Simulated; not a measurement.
# Stack of 1T-PtSTe under honeycomb ZnS, unshifted in a perpendicular field

Wanted: the out-of-plane response of the stack of 1T-PtSTe under honeycomb ZnS, unshifted. A positive field points along +c.

Program: an electronic-structure code. Level of theory: plane-wave DFT, PBEsol-D3(BJ), built-in PAW, in the first sound run; inputs show where later runs differ. Results are calculated unless marked as measured.

### Step 1. Starting point

The cell holds 5 atoms: 1 Te, 1 Pt, 2 S and 1 Zn. Its edges and angles: a = 3.843 Å, b = 3.842 Å, c = 41.638 Å, α = 90.0°, β = 90.0°, γ = 120.0°. Regions: layer 1: 1T-PtSTe, 3 atoms (1 Te, 1 Pt and 1 S); layer 2: honeycomb ZnS, 2 atoms (1 S and 1 Zn). Vacuum lies along c.

### Step 2. Relaxing the slab

The starting cell is a guess, so the in-plane lattice and the atoms are relaxed first, with the slab cut off from its images along the normal.

Contents of input.yaml:

```yaml
crystal:
  lattice:
    - [3.8425, 0.0, 0.0]
    - [-1.92125, 3.327702614, 0.0]
    - [0.0, 0.0, 41.638276558]
  atoms:
    - { symbol: Te, position: [0.6666666667, 0.3333333333, 0.4358970039] }
    - { symbol: Pt, position: [0.0, 0.0, 0.4705730157] }
    - { symbol: S, position: [0.3333333333, 0.6666666667, 0.4920539046] }
    - { symbol: S, position: [0.6666666667, 0.3333333333, 0.5641029961] }
    - { symbol: Zn, position: [0.3333333333, 0.6666666667, 0.5641029961] }
  periodic: [true, true, false]
kpoints:
  mp_grid: { grid: [12, 12, 1] }
hamiltonian:
  xc: pbesol
  dispersion: d3bj
scf:
  occupations: { method: fermi_dirac, width: 0.05 }
  convergence: { dr2_threshold: 1.0e-09 }
relax:
  f_tol: 0.004
  max_steps: 90
  cell: {}
output:
  write_potential: true
  write_density: true
  volumetric_format: npy
```

Command:

```bash
$ dft run input.yaml --threads 4 --pin off --max-ram 6144MiB --backend cpu --events-out ev --progress --plain --runs-dir out
```

Numbers of over 12 decimals in the logs are rounded to 6 here.

The program printed:

```text
Warning: relax.cell: scf.convergence.dr2_threshold = 1e-9 eV is looser than the 2.12528352721e-10 eV advised for a relaxation that steers and ends on the stress (1e-10 eV for each atom of the cell: 5, times the square of relax.cell.stress_2d_tol = 0.05 N/m over 15.3 Å (the atoms' height at the walk's start and 5 Å past either face), 3.260e-2 GPa, over a crystal's default 0.05). What an SCF threshold leaves in a stress goes as its square root, and in the free energy as the threshold itself, and one threshold admits the most on a small cell: [figures from the program's tests cut] Set scf.convergence.dr2_threshold to 2.12528352721e-10 eV or tighter. [rest of the remark cut]
Engine: dft, aarch64-unknown-linux-gnu
Pseudopotentials: kind: paw
Pseudopotential: Te, paw, valence charge 16, recommended cutoff 420 eV (normal), Te.paw
Pseudopotential: Pt, paw, valence charge 18, recommended cutoff 420 eV (normal), Pt.paw
Pseudopotential: S, paw, valence charge 6, recommended cutoff 420 eV (normal), S.paw
Pseudopotential: Zn, paw, valence charge 12, recommended cutoff 420 eV (normal), Zn.paw
Functional definition: PBEsol
  exchange = pbesol_x
  correlation = pbesol_c
Crystal: 5 atoms, lattice volume = 532.416 Å³
Basis set: ecut = 420 eV, 10375 PW (Γ), exchange–correlation on 54×54×576 points (8 copies of the dense FFT grid, shifted against one another)
Bands: 35, of which v1, the nominal top of the filled ones, is band 29 counted from 1 (28 counted from 0)
Symmetry: 6 space group operations
Space group: P3m1 (ITA 156), of the structure as read, at distance tolerance 8.1e-5 Å
k-points: 19 of 144 (time reversal used)
Non-local potential: Te, projectors of the file, l = 0: 2, l = 1: 2, l = 2: 2, l = 3: 2
Non-local potential: Pt, projectors of the file, l = 0: 3, l = 1: 2, l = 2: 2, l = 3: 1
Non-local potential: S, projectors of the file, l = 0: 2, l = 1: 2, l = 2: 2
Non-local potential: Zn, projectors of the file, l = 0: 2, l = 1: 2, l = 2: 3, l = 3: 1
PAW form: soft (Blöchl's): semilocal exchange-correlation on the pseudo side does not see the compensation charge
PAW frozen core: Te, regenerated for the run's functional, and the local potential with it (the file was generated under x = pbe(κ = 0.804, μ = 0.219515), c = pbe(β = 0.066725))
PAW frozen core: Pt, regenerated for the run's functional, and the local potential with it (the file was generated under x = pbe(κ = 0.804, μ = 0.219515), c = pbe(β = 0.066725))
PAW frozen core: S, regenerated for the run's functional, and the local potential with it (the file was generated under x = pbe(κ = 0.804, μ = 0.219515), c = pbe(β = 0.066725))
PAW frozen core: Zn, regenerated for the run's functional, and the local potential with it (the file was generated under x = pbe(κ = 0.804, μ = 0.219515), c = pbe(β = 0.066725))
PAW one-centre angular grid: Te, 590 points (default); XC on 64 Gauss nodes
PAW one-centre angular grid: Pt, 590 points (default); XC on 64 Gauss nodes
PAW one-centre angular grid: S, 110 points (default); XC on 64 Gauss nodes
PAW one-centre angular grid: Zn, 590 points (default); XC on 64 Gauss nodes
Initial density: superposition of atomic densities (neutral atoms: chi_scale 0, normalization atom), corrected by the library's trained network
Initial wavefunctions: pseudopotential atomic-orbital guess
Functional: x = pbesol(κ = 0.804, μ = 0.123457), c = pbesol(β = 0.046)
SCF iter   1: F=—  HF=-24339.050990 eV  |F-HF|=—  |Δ(HF+E_count)|=         —  Δρ=2.11e-3  dr2=1.68e-1  ethr=1.77e-3  ⟨swp⟩=18.6  Hψ=5530  notcnv=0  defer=1
preconditioner: auto → LDOS  [insulator: Δε(μ)=0.209 eV  Ē_g=9.221 eV  σ=0.050 eV  W_gap=0.68  n_scr=24 (ndim 8)  ℏωp=10.2 eV  f_vac=0.772  D(μ)=0.32/eV (n_scr^D=4)  ε∞_Penn≈2.2  β→1.0]
SCF iter   2: F=—  HF=-24339.157730 eV  |F-HF|=—  |Δ(HF+E_count)|=   1.07e-1  Δρ=4.25e-3  dr2=2.04e0  ethr=2.89e-4  ⟨swp⟩=5.6  Hψ=1872  notcnv=0  defer=18  recentre
SCF iter   3: F=—  HF=-24339.035621 eV  |F-HF|=—  |Δ(HF+E_count)|=   1.22e-1  Δρ=1.02e-3  dr2=4.08e-2  ethr=2.89e-4  ⟨swp⟩=5.0  Hψ=1644  notcnv=0  defer=15
SCF iter   4: F=—  HF=-24339.031513 eV  |F-HF|=—  |Δ(HF+E_count)|=   4.11e-3  Δρ=5.59e-4  dr2=2.85e-3  ethr=7.04e-5  ⟨swp⟩=4.1  Hψ=1433  notcnv=0  defer=16
SCF iter   5: F=—  HF=-24339.030986 eV  |F-HF|=—  |Δ(HF+E_count)|=   5.27e-4  Δρ=1.58e-4  dr2=1.85e-4  ethr=4.91e-6  ⟨swp⟩=3.2  Hψ=1469  notcnv=0  defer=17
SCF iter   6: F=—  HF=-24339.030995 eV  |F-HF|=—  |Δ(HF+E_count)|=   8.84e-6  Δρ=5.01e-5  dr2=3.03e-5  ethr=3.20e-7  ⟨swp⟩=2.8  Hψ=1278  notcnv=0  defer=17
SCF iter   7: F=—  HF=-24339.030946 eV  |F-HF|=—  |Δ(HF+E_count)|=   4.89e-5  Δρ=1.44e-5  dr2=3.02e-6  ethr=5.23e-8  ⟨swp⟩=3.2  Hψ=1383  notcnv=0  defer=17
SCF iter   8: F=—  HF=-24339.031098 eV  |F-HF|=—  |Δ(HF+E_count)|=   1.52e-4  Δρ=4.39e-6  dr2=5.17e-7  ethr=5.21e-9  ⟨swp⟩=3.1  Hψ=1310  notcnv=0  defer=17
SCF iter   9: F=—  HF=-24339.031098 eV  |F-HF|=—  |Δ(HF+E_count)|=   2.75e-7  Δρ=1.84e-6  dr2=5.36e-8  ethr=8.91e-10  ⟨swp⟩=2.8  Hψ=1065  notcnv=0  defer=17
SCF iter  10: F=—  HF=-24339.031098 eV  |F-HF|=—  |Δ(HF+E_count)|=   8.29e-8  Δρ=9.97e-7  dr2=4.37e-9  ethr=9.25e-11  ⟨swp⟩=3.0  Hψ=1342  notcnv=0  defer=17
SCF iter  11: F=-24339.031098 eV  HF=-24339.031098 eV  |F-HF|=9.99e-9  |Δ(HF+E_count)|=   2.04e-8  Δρ=2.70e-7  dr2=2.69e-10  ethr=1.72e-12  ⟨swp⟩=12.3  Hψ=5463  notcnv=0
SCF 1 converged in 11 iterations: F = -24339.031098 eV  dr2 = 2.69e-10
  greatest PAW one-centre occupation: 1.000 electrons in one spin orbital (limit 2), on the Pt atom at site 1 (counted from 0), in its partial waves of l = 0
relax step   1: F+E_penalty+E_count = -24339.03109828 eV  Δ(F+E_penalty+E_count) = +0.000e0 eV  max|allowed force component| = 2.005e0 eV/Å  Δτ_max = 0.0000 Å  P = -0.655 N/m  Ω = 532.416 Å³  fix = [c, alpha, beta]  reactions: c -0.000 N/m  (11 SCF iters, accepted)
Crystal: 5 atoms, lattice volume = 524.251 Å³
Basis set: ecut = 420 eV, 10243 PW (Γ), exchange–correlation on 54×54×576 points (8 copies of the dense FFT grid, shifted against one another)
Initial density: handed on by an earlier stage of this run
Initial wavefunctions: those handed on with the density
iter 1 solved again at ethr=1.21e-4 eV; its pass at ethr=3.10e-3 eV (dr2=7.01e-2 eV) is discarded
SCF iter   1: F=—  HF=-24339.319578 eV  |F-HF|=—  |Δ(HF+E_count)|=         —  Δρ=5.54e-3  dr2=6.83e-2  ethr=1.21e-4  ⟨swp⟩=2.9  Hψ=5065  notcnv=0
[...]
relax step   5: F+E_penalty+E_count = -24339.41195440 eV  Δ(F+E_penalty+E_count) = +7.157e-4 eV  max|allowed force component| = 2.471e-1 eV/Å  Δτ_max = 0.1342 Å  P = -0.605 N/m  Ω = 510.743 Å³  energy of the carried Pulay correction = +1.267e-3 eV  fix = [c, alpha, beta]  (11 SCF iters, rejected (line search))
[...]
relax step   6: F+E_penalty+E_count = -24339.42134391 eV  Δ(F+E_penalty+E_count) = -8.674e-3 eV  max|allowed force component| = 5.659e-2 eV/Å  Δτ_max = 0.0655 Å  P = +0.185 N/m  Ω = 510.303 Å³  energy of the carried Pulay correction = +1.293e-3 eV  fix = [c, alpha, beta]  reactions: c +0.000 N/m  (10 SCF iters, accepted)
[...]
relax step   7: F+E_penalty+E_count = -24339.42172961 eV  Δ(F+E_penalty+E_count) = -3.857e-4 eV  max|allowed force component| = 3.804e-2 eV/Å  Δτ_max = 0.0267 Å  P = -0.198 N/m  Ω = 509.537 Å³  energy of the carried Pulay correction = +1.339e-3 eV  fix = [c, alpha, beta]  reactions: c -0.000 N/m  (9 SCF iters, accepted)
[...]
relax step   8: F+E_penalty+E_count = -24339.42213208 eV  Δ(F+E_penalty+E_count) = -4.025e-4 eV  max|allowed force component| = 1.397e-3 eV/Å  Δτ_max = 0.0155 Å  P = +0.020 N/m  Ω = 509.604 Å³  energy of the carried Pulay correction = +1.335e-3 eV  fix = [c, alpha, beta]  reactions: c +0.000 N/m  (8 SCF iters, accepted)
Initial wavefunctions: pseudopotential atomic-orbital guess (no wavefunctions were taken with the density)
iter 1 solved again at ethr=4.70e-7 eV; its pass at ethr=3.10e-3 eV (dr2=2.73e-4 eV) is discarded
SCF iter   1: F=—  HF=-24339.420759 eV  |F-HF|=—  |Δ(HF+E_count)|=         —  Δρ=3.19e-5  dr2=9.75e-7  ethr=4.70e-7  ⟨swp⟩=5.3  Hψ=8332  notcnv=0
preconditioner: auto → LDOS  [insulator: Δε(μ)=0.117 eV  Ē_g=9.185 eV  σ=0.050 eV  W_gap=0.52  n_scr=24 (ndim 8)  ℏωp=10.4 eV  f_vac=0.772  D(μ)=1.07/eV (n_scr^D=8)  ε∞_Penn≈2.3  β→1.0]
SCF iter   2: F=—  HF=-24339.420866 eV  |F-HF|=—  |Δ(HF+E_count)|=   1.07e-4  Δρ=3.99e-5  dr2=7.88e-6  ethr=1.68e-9  ⟨swp⟩=4.4  Hψ=2076  notcnv=0
SCF iter   3: F=—  HF=-24339.420862 eV  |F-HF|=—  |Δ(HF+E_count)|=   3.55e-6  Δρ=9.75e-6  dr2=2.77e-7  ethr=1.68e-9  ⟨swp⟩=3.6  Hψ=1439  notcnv=0
SCF iter   4: F=—  HF=-24339.420864 eV  |F-HF|=—  |Δ(HF+E_count)|=   1.20e-6  Δρ=4.10e-6  dr2=8.02e-8  ethr=4.77e-10  ⟨swp⟩=2.8  Hψ=1249  notcnv=0
SCF iter   5: F=—  HF=-24339.420864 eV  |F-HF|=—  |Δ(HF+E_count)|=   1.52e-7  Δρ=1.40e-6  dr2=2.39e-8  ethr=1.38e-10  ⟨swp⟩=2.4  Hψ=1142  notcnv=0
iter 6 met the thresholds in force, and the SCF goes on: an eigenvalue changes by 1.42 meV, over its tolerance of 1.06 meV (output.eigenvalues, Limitations)
SCF iter   6: F=-24339.420864 eV  HF=-24339.420864 eV  |F-HF|=3.83e-8  |Δ(HF+E_count)|=   1.39e-8  Δρ=3.46e-7  dr2=4.51e-10  ethr=1.72e-12  ⟨swp⟩=15.7  Hψ=6750  notcnv=0
iter 7 met the thresholds in force, and the SCF goes on: an eigenvalue changes by 2.55 meV, over its tolerance of 1.01 meV (output.eigenvalues, Limitations)
SCF iter   7: F=-24339.420864 eV  HF=-24339.420864 eV  |F-HF|=1.10e-8  |Δ(HF+E_count)|=   2.77e-8  Δρ=9.65e-8  dr2=6.34e-11  ethr=1.00e-12  ⟨swp⟩=9.8  Hψ=5051  notcnv=0
Mixer restart at iter 7: flushing history
SCF iter   8: F=-24339.420864 eV  HF=-24339.420864 eV  |F-HF|=6.69e-10  |Δ(HF+E_count)|=   1.11e-8  Δρ=1.76e-7  dr2=4.60e-10  ethr=1.00e-12  ⟨swp⟩=10.4  Hψ=5286  notcnv=0
SCF 9 converged in 8 iterations: F = -24339.420864 eV  dr2 = 4.60e-10
relax step   9: F+E_penalty+E_count = -24339.42086377 eV  Δ(F+E_penalty+E_count) = +1.268e-3 eV  max|allowed force component| = 1.473e-3 eV/Å  Δτ_max = 0.0000 Å  P = +0.018 N/m  Ω = 509.604 Å³  fix = [c, alpha, beta]  reactions: c +0.000 N/m  stress off target by 1.76e-2 N/m on what of the cell is left free  SCF on the basis re-selected at this cell (its energy is not comparable with the rows above)  (8 SCF iters)
basis re-selected at this cell: Δ(F+E_penalty+E_count) = +1.268e-3 eV, ΔP = -0.002 N/m vs the last step (what re-selecting the basis moved, of the pressure what is left beyond the Pulay correction that the steps carried, after the strain that the cell walked since its last selection, with what the two solves' SCF thresholds leave and, on support functions, any second-order correction that the steps lacked; it is no m [...]
WARN: The output density's exchange-correlation potential varies sharply where the density is thin. Do not read a vacuum level from v_tot or v_xc, or from such a field of the output density. On a cell that repeats whose density bears no net charge and no dipole along the vacuum's axis use v_es (v_loc + v_h of the components); under efield.dipole_correction with no amplitude use v_es + v_field, which holds any externa [...]
SCF converged after 8 iterations
an eigenvalue changed by more than its tolerance at an iteration that met the thresholds in force, so the SCF went on 2 times, its first undamped step at iteration 7: the last check found none over its tolerance
Free energy (F): -24339.420864 eV
Harris-Foulkes:  -24339.420864 eV  (|F-HF|=6.69e-10)
Internal energy: -24339.411505 eV  (E = F + TS)
E sigma→0 (E₀):  -24339.416184 eV
Entropy (-TS):   -0.009359 eV (-1.872 meV/atom)
Fermi energy:    -5.285929 eV
--- Per-component energies (eV) ---
  E_band       = -1424.051905
  E_kinetic    = 1165.437834
  E_local      = -204227.071535  (includes V_loc(G=0)·N_el)
  E_nonlocal   = 565.778393
  E_hartree    = 101391.128125
  E_xc         = -712.609086
  E_vxc        = -635.083108  (∫ρ·V_xc dr)
  E_paw        = -16859.080611  (= ΣΔE_a)
  E_vpaw       = -1075.369009  (= ΣTr[D̂ρ^β])
  E_aug_tail   = -0.000356  (compensation charges beyond the density's cutoff)
  E_ewald      = 94336.762788
  E_disp       = -1.340108  (pairwise vdW)
  E_core_change = 1.583050  (= ΣΔE_core)
  E_smearing   = -0.009359  (= −TS)
  E_closure    = -0.000000  (closes the sum)
  Σ components = -24339.420864   (vs F -24339.420864, Δ=0.00e0)
--- Forces (eV/Å), atoms counted from 1 ---
  atom   1  Te     0.00000000     0.00000000    -0.00064333
  atom   2  Pt    -0.00000000    -0.00000000    -0.00081896
  atom   3  S     -0.00000000    -0.00000000     0.00147374
  atom   4  S      0.00000000     0.00000000     0.00039607
  atom   5  Zn     0.00000000    -0.00000000    -0.00040206
  max |Σ_I F_I| component: 5.46e-6 eV/Å
--- 2D stress c σ (N/m, compression-positive) ---
        0.017579      -0.000000       0.000000
       -0.000000       0.017579       0.000000
        0.000000       0.000000       0.000000
  P = ½ c Tr σ = 0.0176 N/m
--- Band table (eV; the first three rows and the last of 19) ---
  k-point 0: bands = [... 25 lower, -6.2814, -5.6719, -5.2403, -5.2403, -3.1436, -3.1436, -2.1410, -1.9019, ... 2 higher]
  k-point 1: bands = [... 25 lower, -6.3046, -5.7404, -5.4584, -5.3578, -3.7137, -3.2837, -1.9098, -1.4765, ... 2 higher]
  k-point 2: bands = [... 25 lower, -6.5474, -6.4424, -5.6554, -5.4679, -4.5582, -3.5342, -1.4570, -0.7915, ... 2 higher]
  k-point 18: bands = [... 25 lower, -7.9210, -7.6255, -7.2287, -5.9575, -5.4034, -3.8130, -0.9901, -0.0139, ... 2 higher]
  the weakly bound empty levels are not read free of the cell's end (no_gap_told)
--- Relaxed structure (8 steps of the walk, 7 accepted, 1 SCFs on fresh bases) ---
  F+E_penalty+E_count = -24339.42086377 eV   max|allowed force component| = 1.473e-3 eV/Å   (the final SCF, on the basis selected at the relaxed cell)
  cell:  # Å, volume = 509.6043 Å³
    - [3.759282, -3.0796960666133892e-18, 0]
    - [-1.879641, 3.255633, 0]
    - [0, 0, 41.638276558]
  atoms:
    - { symbol: Te, position: [0.666667, 0.333333, 0.435257] }
    - { symbol: Pt, position: [-4.297923017004299e-19, 0, 0.470216] }
    - { symbol: S, position: [0.333333, 0.666667, 0.497480] }
    - { symbol: S, position: [0.666667, 0.333333, 0.567986] }
    - { symbol: Zn, position: [0.333333, 0.666667, 0.555792] }
```

The job ended after 1.9 min (4 threads of Arm Neoverse V1, shared host; peak memory 1 GiB).

The steps of the relaxation:

| step | energy less that of the first step (eV) | largest force component (eV/Å) | volume (Å³) |
| --- | --- | --- | --- |
| 1 | 0.0000 | 2.0054 | 532.42 |
| 2 | -0.2762 | 0.5334 | 524.25 |
| 3 | -0.3124 | 0.2928 | 520.60 |
| 4 | -0.3816 | 0.1147 | 516.61 |
| 5 | -0.3809 | 0.2471 | 510.74 |
| 6 | -0.3902 | 0.0566 | 510.30 |
| 7 | -0.3906 | 0.0380 | 509.54 |
| 8 | -0.3910 | 0.0014 | 509.60 |
| 9* | -0.3898 | 0.0015 | 509.60 |

Relaxation steps marked * repeat the geometry before them on a plane-wave basis chosen anew for their cell, so energy and pressure can jump there. Relaxation step 5 was tried and not accepted.

Forces are held to the 6 operations that the run works with; a distortion that breaks them can't arise in this run.

| cell as run | before | after | change |
| --- | --- | --- | --- |
| a (Å) | 3.843 | 3.759 | -2.2 % |
| b (Å) | 3.842 | 3.759 | -2.2 % |

The atoms that moved most (Å, along periodic axes as changes of fractional coordinates times the final cell, across vacuum about the mean position):

| atom | dx | dy | dz | length |
| --- | --- | --- | --- | --- |
| Zn5 | 0.000 | 0.000 | -0.346 | 0.346 |
| S3 | 0.000 | 0.000 | 0.226 | 0.226 |
| S4 | 0.000 | 0.000 | 0.162 | 0.162 |
| Te1 | 0.000 | 0.000 | -0.027 | 0.027 |
| Pt2 | 0.000 | 0.000 | -0.015 | 0.015 |

The relaxed structure:

```xyz
5
Lattice="3.7593 0.0000 0.0000 -1.8796 3.2556 0.0000 0.0000 0.0000 41.6383" Properties=species:S:1:pos:R:3
Te    1.8796    1.0852   18.1233
Pt    0.0000    0.0000   19.5790
S     0.0000    2.1704   20.7142
S     1.8796    1.0852   23.6499
Zn    0.0000    2.1704   23.1422
```

This step gave:

* energy at zero smearing: -24339.4162 eV

The lattice constant a goes from 3.843 to 3.759 Å.

(Continued in part 2 of 3.)

[Logs are printed without paths, hosts, clocks, repeated set-up lines and the standing remarks that a program may print on its own settings, such as how far it seeks lower states.]

[Hosts, paths, dates, database ids (printed as entryN), source tags and the programs' standing remarks are cut or masked in the printed files.]

[Maps of the electrostatic potential energy from the program leave out the sawtooth potential of an applied field or a dipole correction, so their vacuum need not be flat; planar profiles and work functions include it.]
